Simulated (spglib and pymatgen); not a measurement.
Space group Cc (No. 9); a = 8.8065 Å, b = 5.0639 Å, c = 6.0099 Å, α = 90.00°, β = 119.10°, γ = 90.00°

```csv
atom,site,symmetry,x,y,z
Li,4a,1,0.3556,0.5840,0.3194
Zn,4a,1,0.1921,0.0867,0.3260
B,4a,1,0.0023,0.5890,0.2482
O,4a,1,0.4926,0.3609,0.2291
O,4a,1,0.1457,0.4559,0.2829
O,4a,1,0.3523,0.0502,0.7095
```

Problem. Which lines does a powder of this crystal give with Fe Kα radiation (λ = 1.93735 Å)?

Solution. Simulated powder pattern, Fe Kα, λ = 1.93735 Å (kinematic, ideal powder, no thermal factors, no anomalous dispersion; the 30 strongest lines at most, above 1 %, up to 2θ = 90°):

```json
[
 {"2θ (°)": "26.48", "I/Imax (%)": "100", "hkl": "(110)"},
 {"2θ (°)": "29.17", "I/Imax (%)": "42", "hkl": "(200)"},
 {"2θ (°)": "29.28", "I/Imax (%)": "20", "hkl": "(-1 1 1)"},
 {"2θ (°)": "38.57", "I/Imax (%)": "22", "hkl": "(111)"},
 {"2θ (°)": "38.58", "I/Imax (%)": "44", "hkl": "(-2 0 2)"},
 {"2θ (°)": "43.30", "I/Imax (%)": "64", "hkl": "(002)"},
 {"2θ (°)": "44.50", "I/Imax (%)": "11", "hkl": "(-1 1 2)"},
 {"2θ (°)": "44.84", "I/Imax (%)": "37", "hkl": "(-3 1 1)"},
 {"2θ (°)": "44.99", "I/Imax (%)": "18", "hkl": "(020)"},
 {"2θ (°)": "50.09", "I/Imax (%)": "11", "hkl": "(310)"},
 {"2θ (°)": "50.18", "I/Imax (%)": "14", "hkl": "(-3 1 2)"},
 {"2θ (°)": "50.27", "I/Imax (%)": "15", "hkl": "(021)"},
 {"2θ (°)": "52.93", "I/Imax (%)": "24", "hkl": "(-2 2 1)"},
 {"2θ (°)": "54.40", "I/Imax (%)": "14", "hkl": "(-4 0 2)"},
 {"2θ (°)": "54.52", "I/Imax (%)": "7.3", "hkl": "(220)"},
 {"2θ (°)": "57.82", "I/Imax (%)": "14", "hkl": "(112)"},
 {"2θ (°)": "60.47", "I/Imax (%)": "9.2", "hkl": "(400)"},
 {"2θ (°)": "64.03", "I/Imax (%)": "9.4", "hkl": "(311)"},
 {"2θ (°)": "64.17", "I/Imax (%)": "8.0", "hkl": "(-3 1 3)"},
 {"2θ (°)": "64.21", "I/Imax (%)": "8.4", "hkl": "(022)"},
 {"2θ (°)": "65.03", "I/Imax (%)": "12", "hkl": "(221)"},
 {"2θ (°)": "71.70", "I/Imax (%)": "11", "hkl": "(-5 1 2)"},
 {"2θ (°)": "71.77", "I/Imax (%)": "7.5", "hkl": "(-4 2 1)"},
 {"2θ (°)": "73.34", "I/Imax (%)": "11", "hkl": "(-1 3 1)"},
 {"2θ (°)": "78.67", "I/Imax (%)": "8.4", "hkl": "(131)"},
 {"2θ (°)": "81.62", "I/Imax (%)": "8.5", "hkl": "(-2 0 4)"},
 {"2θ (°)": "82.60", "I/Imax (%)": "8.8", "hkl": "(-6 0 2)"},
 {"2θ (°)": "82.90", "I/Imax (%)": "18", "hkl": "(-3 3 1)"},
 {"2θ (°)": "84.36", "I/Imax (%)": "7.8", "hkl": "(312)"},
 {"2θ (°)": "84.56", "I/Imax (%)": "15", "hkl": "(023)+(-3 1 4)"}
]
```

Structure: Materials Project mp-1222376, relaxed with DFT. Analysis: spglib and pymatgen, 0.01 Å.
